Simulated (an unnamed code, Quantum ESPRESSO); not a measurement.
# BaCa (Pm-3m): from the cell to the phonon bands

Aim: the phonon dispersion of BaCa (Pm-3m), checked by a second program.

Main program and level: Quantum ESPRESSO 7.5; DFT PBE, scalar-relativistic, plane waves, SG15 norm-conserving pseudopotentials.

The structure was built from a prototype and need not be the compound's stable phase.

### 1. The starting structure

Symmetry: Pm-3m, No. 221, cubic system. The conventional cell has a = 4.638 Å, b = 4.638 Å, c = 4.638 Å, α = 90.00°, β = 90.00°, γ = 90.00°. Nearest to Ba lie 8 Ca at 4.02 Å. Ca has 8 Ba at 4.02 Å nearest. Farther neighbours are not listed.

### 2. A first look

Before anything dear is run, a loose run with smearing shows whether this is a metal and how far the cell is from rest.

Input file probe.in:

```
&CONTROL
  calculation = 'scf'
  prefix      = 'x'
  outdir      = './tmp'
  pseudo_dir  = './pseudo'
  tprnfor     = .true.
  tstress     = .true.
  verbosity   = 'high'
/
&SYSTEM
  ibrav       = 0
  nat         = 2
  ntyp        = 2
  ecutwfc     = 60.0
  occupations = 'smearing'
  smearing    = 'gaussian'
  degauss     = 0.01
/
&ELECTRONS
  conv_thr         = 1.0d-07
  mixing_beta      = 0.7
  electron_maxstep = 100
/
ATOMIC_SPECIES
 Ba    137.3270  Ba.upf
 Ca     40.0780  Ca.upf
CELL_PARAMETERS angstrom
     4.637717620    0.000000000    0.000000000
     0.000000000    4.637717620    0.000000000
     0.000000000    0.000000000    4.637717620
ATOMIC_POSITIONS crystal
 Ba     0.000000000   0.000000000   0.000000000
 Ca     0.500000000   0.500000000   0.500000000
K_POINTS automatic
 4 4 4 0 0 0
```

On the command line:

```sh
$ OMP_NUM_THREADS=1 mpirun -n 4 pw.x -nk 4 -in probe.in > probe.out
```

Log:

```text
[banners, grids, parts of the stress and lines that vanish by symmetry left out]
Program PWSCF v.7.5
     Message from routine setup:
     using ibrav=0 with symmetry is DISCOURAGED, use correct ibrav instead
[...]
kinetic-energy cutoff     =      60.0000  Ry
     charge density cutoff     =     240.0000  Ry
     scf convergence threshold =      1.0E-07
[...]
Exchange-correlation= PBE
                           (   1   4   3   4   0   0   0)
[...]
48 Sym. Ops., with inversion, found
[...]
(     0          1          0      )
                  (     0          0          1      )
[...]
(  0.0000000  1.0000000  0.0000000 )
                  (  0.0000000  0.0000000  1.0000000 )
[...]
(     0         -1          0      )
                  (     0          0          1      )
[...]
(     0          0          1      )
                  (     1          0          0      )
[...]
( -1.0000000  0.0000000  0.0000000 )
                  (  0.0000000  1.0000000  0.0000000 )
[...]
number of k points=    10  Gaussian smearing, width (Ry)=  0.0100
[...]
c_bands:  1 eigenvalues not converged
[...]
End of self-consistent calculation
[...]
the Fermi energy is     5.9227 ev
!    total energy              =    -125.20837845 Ry
[...]
convergence has been achieved in   7 iterations
[...]
atom    1 type  1   force =     0.00000000    0.00000000    0.00000000
     atom    2 type  2   force =     0.00000000    0.00000000    0.00000000
[...]
Total force =     0.000000     Total SCF correction =     0.000000
[...]
total   stress  (Ry/bohr**3)                   (kbar)     P=        5.69
[...]
XML data file, charge density, pseudopotentials, collected wavefunctions

   JOB DONE.
```

Run time: 4.5 s. Hardware: 4 MPI ranks of Arm Neoverse V2, shared host.

Read from the output:

| Property | Result |
| --- | --- |
| volume per atom | 49.88 Å³ |
| pressure | 0.5690 GPa |
| gap on the k-mesh | 0 eV |

No gap opens on this mesh, so smearing is kept; the start stands at 0.57 GPa.

### 3. Relaxation

Frequencies change by per cents with a per cent of volume, so the structure is first brought to rest at this level of theory.

Input file relax.in:

```
&CONTROL
  calculation   = 'vc-relax'
  prefix        = 'x'
  outdir        = './tmp'
  pseudo_dir    = './pseudo'
  tprnfor       = .true.
  tstress       = .true.
  forc_conv_thr = 2.0d-05
  etot_conv_thr = 1.0d-07
  nstep         = 40
/
&SYSTEM
  ibrav       = 0
  nat         = 2
  ntyp        = 2
  ecutwfc     = 60.0
  occupations = 'smearing'
  smearing    = 'mv'
  degauss     = 0.02
/
&ELECTRONS
  conv_thr         = 1.0d-11
  mixing_beta      = 0.7
  electron_maxstep = 100
/
&IONS
/
&CELL
  press_conv_thr = 0.2
/
ATOMIC_SPECIES
 Ba    137.3270  Ba.upf
 Ca     40.0780  Ca.upf
CELL_PARAMETERS angstrom
     4.637717620    0.000000000    0.000000000
     0.000000000    4.637717620    0.000000000
     0.000000000    0.000000000    4.637717620
ATOMIC_POSITIONS crystal
 Ba     0.000000000   0.000000000   0.000000000
 Ca     0.500000000   0.500000000   0.500000000
K_POINTS automatic
 8 8 8 0 0 0
```

On the command line:

```sh
$ OMP_NUM_THREADS=1 mpirun -n 4 pw.x -nk 4 -in relax.in > relax.out
```

Log:

```text
[banners, grids, parts of the stress and lines that vanish by symmetry left out]
[banner, memory and clock lines left out]
Program PWSCF v.7.5

[...]
kinetic-energy cutoff     =      60.0000  Ry
     charge density cutoff     =     240.0000  Ry
     scf convergence threshold =      1.0E-11
[...]
energy convergence thresh.=      1.0E-07
     force convergence thresh. =      2.0E-05
     press convergence thresh. =      2.0E-01
     Exchange-correlation= PBE
                           (   1   4   3   4   0   0   0)
[...]
48 Sym. Ops., with inversion, found
[...]
number of k points=    35  Marzari-Vanderbilt smearing, width (Ry)=  0.0200
[...]
c_bands:  1 eigenvalues not converged
     c_bands:  1 eigenvalues not converged
     c_bands:  1 eigenvalues not converged
[...]
End of self-consistent calculation
[...]
the Fermi energy is     5.8419 ev
!    total energy              =    -125.20931866 Ry
[...]
convergence has been achieved in  10 iterations
[...]
atom    1 type  1   force =     0.00000000    0.00000000    0.00000000
     atom    2 type  2   force =     0.00000000    0.00000000    0.00000000
     Total force =     0.000000     Total SCF correction =     0.000000
[...]
total   stress  (Ry/bohr**3)                   (kbar)     P=        7.16
[...]
number of bfgs steps    =   0
[...]
CELL_PARAMETERS (angstrom)
[...]
ATOMIC_POSITIONS (crystal)
Ba               0.0000000000        0.0000000000        0.0000000000
Ca               0.5000000000        0.5000000000        0.5000000000
[...]
New effective cutoffs (rho, wfc):  238.94   59.85
[...]
End of self-consistent calculation
[...]
the Fermi energy is     5.8149 ev
!    total energy              =    -125.20943412 Ry
[...]
convergence has been achieved in   5 iterations
[...]
atom    1 type  1   force =     0.00000000    0.00000000    0.00000000
     atom    2 type  2   force =     0.00000000    0.00000000    0.00000000
     Total force =     0.000000     Total SCF correction =     0.000000
[...]
total   stress  (Ry/bohr**3)                   (kbar)     P=        6.66
[...]
number of bfgs steps    =   1
[...]
WARNING: bfgs curvature condition failed, Theta= 0.857
[...]
CELL_PARAMETERS (angstrom)
[...]
ATOMIC_POSITIONS (crystal)
Ba               0.0000000000        0.0000000000        0.0000000000
Ca               0.5000000000        0.5000000000        0.5000000000
[...]
New effective cutoffs (rho, wfc):  238.30   59.69
[...]
End of self-consistent calculation
[...]
the Fermi energy is     5.7853 ev
!    total energy              =    -125.20955193 Ry
[...]
convergence has been achieved in   6 iterations
[...]
atom    1 type  1   force =     0.00000000    0.00000000    0.00000000
     atom    2 type  2   force =     0.00000000    0.00000000    0.00000000
     Total force =     0.000000     Total SCF correction =     0.000000
[...]
total   stress  (Ry/bohr**3)                   (kbar)     P=        6.12
[...]
number of bfgs steps    =   2
[...]
CELL_PARAMETERS (angstrom)
[...]
ATOMIC_POSITIONS (crystal)
[...]
New effective cutoffs (rho, wfc):  237.35   59.45
[...]
convergence has been achieved in   8 iterations
[...]
atom    1 type  1   force =     0.00000000    0.00000000    0.00000000
     atom    2 type  2   force =     0.00000000    0.00000000    0.00000000
     Total force =     0.000000     Total SCF correction =     0.000000
[...]
total   stress  (Ry/bohr**3)                   (kbar)     P=        2.48
[...]
number of bfgs steps    =   5
[...]
New effective cutoffs (rho, wfc):  230.74   57.79
[...]
the Fermi energy is     5.4363 ev
!    total energy              =    -125.21023978 Ry
[...]
convergence has been achieved in   8 iterations
[...]
atom    1 type  1   force =     0.00000000    0.00000000    0.00000000
     atom    2 type  2   force =     0.00000000    0.00000000    0.00000000
     Total force =     0.000000     Total SCF correction =     0.000000
[...]
total   stress  (Ry/bohr**3)                   (kbar)     P=        0.08
[...]
number of bfgs steps    =   6
[...]
New effective cutoffs (rho, wfc):  230.63   57.77
[...]
the Fermi energy is     5.4313 ev
!    total energy              =    -125.21023992 Ry
[...]
convergence has been achieved in   5 iterations
[...]
atom    1 type  1   force =     0.00000000    0.00000000    0.00000000
     atom    2 type  2   force =     0.00000000    0.00000000    0.00000000
     Total force =     0.000000     Total SCF correction =     0.000000
[...]
total   stress  (Ry/bohr**3)                   (kbar)     P=        0.00
[...]
number of bfgs steps    =   7
[...]
small trust_radius: resetting bfgs history
[...]
CELL_PARAMETERS (angstrom)
[...]
ATOMIC_POSITIONS (crystal)
[...]
New effective cutoffs (rho, wfc):  230.63   57.77
[...]
End of self-consistent calculation
[...]
the Fermi energy is     5.4313 ev
!    total energy              =    -125.21023992 Ry
[...]
convergence has been achieved in   1 iterations
[...]
atom    1 type  1   force =     0.00000000    0.00000000    0.00000000
     atom    2 type  2   force =     0.00000000    0.00000000    0.00000000
     Total force =     0.000000     Total SCF correction =     0.000000
[...]
total   stress  (Ry/bohr**3)                   (kbar)     P=        0.00
[...]
bfgs converged in   9 scf cycles and   8 bfgs steps
[...]
End of BFGS Geometry Optimization
     Final enthalpy           =    -125.2102399247 Ry
     File ./tmp/x.bfgs deleted, as requested
[...]
CELL_PARAMETERS (angstrom)
[...]
ATOMIC_POSITIONS (crystal)
Ba               0.0000000000        0.0000000000        0.0000000000
Ca               0.5000000000        0.5000000000        0.5000000000
[...]
Final scf calculation at the relaxed structure.
[...]
kinetic-energy cutoff     =      60.0000  Ry
     charge density cutoff     =     240.0000  Ry
     scf convergence threshold =      1.0E-13
[...]
press convergence thresh. =      2.0E-01
     Exchange-correlation= PBE
                           (   1   4   3   4   0   0   0)
[...]
48 Sym. Ops., with inversion, found
[...]
number of k points=    35  Marzari-Vanderbilt smearing, width (Ry)=  0.0200
[...]
c_bands:  4 eigenvalues not converged
[...]
c_bands:  4 eigenvalues not converged
[...]
c_bands:  1 eigenvalues not converged
[...]
End of self-consistent calculation
[...]
the Fermi energy is     5.4313 ev
!    total energy              =    -125.21024173 Ry
[...]
convergence has been achieved in  12 iterations
[...]
atom    1 type  1   force =     0.00000000    0.00000000    0.00000000
     atom    2 type  2   force =     0.00000000    0.00000000    0.00000000
     Total force =     0.000000     Total SCF correction =     0.000000
[...]
total   stress  (Ry/bohr**3)                   (kbar)     P=        0.00
[...]
XML data file, charge density, pseudopotentials, collected wavefunctions
```

Run time: 83 s. Hardware: 4 MPI ranks; 5.6 min of CPU time.

The steps of the relaxation:

```tsv
step	energy less that of the first step (eV)	largest force (eV/Å)	pressure (GPa)	volume (Å³)
1	0.0000	0.0000	0.72	99.75
2	-0.0016	0.0000	0.67	100.11
3	-0.0032	0.0000	0.61	100.52
4	-0.0053	0.0000	0.53	101.12
5	-0.0080	0.0000	0.42	102.03
6	-0.0109	0.0000	0.25	103.41
7	-0.0125	0.0000	0.01	105.50
8	-0.0125	0.0000	0.00	105.57
9	-0.0125	0.0000	0.00	105.57
10	-0.0126	0.0000	0.00	105.57
```

```tsv
conventional cell, symmetrised	before	after	change
a (Å)	4.638	4.726	+1.9 %
b (Å)	4.638	4.726	+1.9 %
c (Å)	4.638	4.726	+1.9 %
volume (Å³/atom)	49.88	52.79	+5.8 %
```

The relaxed structure:

```
Ba Ca
1.0
     4.72627    0.00000    0.00000
     0.00000    4.72627    0.00000
     0.00000    0.00000    4.72627
Ba Ca
1 1
Direct
  0.00000 0.00000 0.00000
  0.50000 0.50000 0.50000
```

The last row of the table of steps is pw.x's closing run on a basis chosen anew for the final cell, so its energy can jump.

Numbers from this step:

```
volume per atom : 52.79 Å³
pressure        : 0 GPa
```

The volume changes by +5.8 % from the cell with which this run began.

### 4. Self-consistent run for the response

The response is built on this ground state, so it is converged far tighter than an energy would need. Smearing stays on, as the first look found no gap above 0.3 eV.

Input file scf.in:

```
&CONTROL
  calculation = 'scf'
  prefix      = 'x'
  outdir      = './tmp'
  pseudo_dir  = './pseudo'
  tprnfor     = .true.
  tstress     = .true.
/
&SYSTEM
  ibrav       = 0
  nat         = 2
  ntyp        = 2
  ecutwfc     = 60.0
  occupations = 'smearing'
  smearing    = 'mv'
  degauss     = 0.02
/
&ELECTRONS
  conv_thr         = 1.0d-12
  mixing_beta      = 0.7
  electron_maxstep = 100
/
ATOMIC_SPECIES
 Ba    137.3270  Ba.upf
 Ca     40.0780  Ca.upf
CELL_PARAMETERS angstrom
     4.726270191    0.000000000    0.000000000
     0.000000000    4.726270191    0.000000000
     0.000000000    0.000000000    4.726270191
ATOMIC_POSITIONS crystal
 Ba     0.000000000   0.000000000   0.000000000
 Ca     0.500000000   0.500000000   0.500000000
K_POINTS automatic
 8 8 8 0 0 0
```

On the command line:

```sh
$ OMP_NUM_THREADS=1 mpirun -n 4 pw.x -nk 4 -in scf.in > scf.out
```

Log:

```text
[banners, grids, parts of the stress and lines that vanish by symmetry left out]
[banner, memory and clock lines left out]
Program PWSCF v.7.5

[...]
kinetic-energy cutoff     =      60.0000  Ry
     charge density cutoff     =     240.0000  Ry
     scf convergence threshold =      1.0E-12
[...]
Exchange-correlation= PBE
                           (   1   4   3   4   0   0   0)
[...]
48 Sym. Ops., with inversion, found
[...]
number of k points=    35  Marzari-Vanderbilt smearing, width (Ry)=  0.0200
[...]
c_bands:  1 eigenvalues not converged
[...]
End of self-consistent calculation
[...]
the Fermi energy is     5.4313 ev
!    total energy              =    -125.21024173 Ry
[...]
convergence has been achieved in  10 iterations
[...]
atom    1 type  1   force =     0.00000000    0.00000000    0.00000000
     atom    2 type  2   force =     0.00000000    0.00000000    0.00000000
     Total force =     0.000000     Total SCF correction =     0.000000
[...]
total   stress  (Ry/bohr**3)                   (kbar)     P=        0.00
[...]
XML data file, charge density, pseudopotentials, collected wavefunctions
```

The job ended after 15 s (4 MPI ranks).

The cell stands at 0 GPa, close enough for phonons.

(Part 1 of 4 ends here.)

[Host names and launcher messages were left out of these logs when they were recorded.]

[Logs are printed without paths, hosts, clocks, repeated set-up lines and the standing remarks that a program may print on its own settings, such as how far it seeks lower states.]

[Hosts, paths, dates, database ids (printed as entryN), source tags and the programs' standing remarks are cut or masked in the printed files.]
